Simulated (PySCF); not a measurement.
Gas-phase reaction: PO2 + H2O → HPO3 + H

Energies from PySCF, thermal terms from the rigid-rotor harmonic-oscillator model, ideal gas at 1 bar. † marks an energy on the PBE0/def2-TZVP geometry and frequencies; other levels use their own. CCSD(T) freezes the core. 6-31G* has spherical d functions here. Open shells (unrestricted): PO2 (multiplicity 2), H (multiplicity 2); the rest are closed-shell singlets. B3LYP is the form with VWN-RPA correlation. HPO3: computed as isolated molecules; such fragments, hydroxides, amides, oligomers or adducts are transient or little studied in the gas. CCSD(T) isn't extrapolated to the basis-set limit.

```
level              ΔH°(298 K), kJ
-----------------  --------------
B3LYP/6-31G*                   63
B3LYP/def2-TZVP†               59
BLYP/def2-TZVP†                77
CCSD(T)/def2-SVP†               ?
HF/6-31G*                      -3
HF/def2-TZVP†                   ?
M06-2X/def2-TZVP†               ?
PBE0/def2-QZVP†                 ?
PBE0/def2-TZVP                 35
r2SCAN/def2-TZVP†              42
```

Problem. Fill in the missing entries.

Solution. 
- CCSD(T)/def2-SVP†, ΔH°(298 K), kJ: 69
- HF/def2-TZVP†, ΔH°(298 K), kJ: -12
- M06-2X/def2-TZVP†, ΔH°(298 K), kJ: 26
- PBE0/def2-QZVP†, ΔH°(298 K), kJ: 42
